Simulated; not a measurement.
**Length of the bonds of Eu (Å) in related cells**

A. EuO (rock salt, Fm-3m), parallel moments
B. EuS (rock salt, Fm-3m), parallel moments
C. EuSe (rock salt, Fm-3m), parallel moments
D. EuTe (rock salt, Fm-3m), parallel moments

Plane-wave PAW calculations with the program, its default PAW set. Each column's cells are at rest at that level. No structure search was made; lower ones may exist. Atoms count as bonded under 1.18 times the sum of their covalent radii (1.35 for H and a metal); two metal atoms count in their first shell alone, and not where both have two or more other neighbours (but for close pairs of Ga, In, Hg or Tl). Mean, with the range where bonds differ.

| cell | PBE |
|---|---|
| A | 2.531 |
| B | 2.925 |
| C | 3.054 |
| D | 3.269 |

With PBE the value is lowest for A and highest for D.
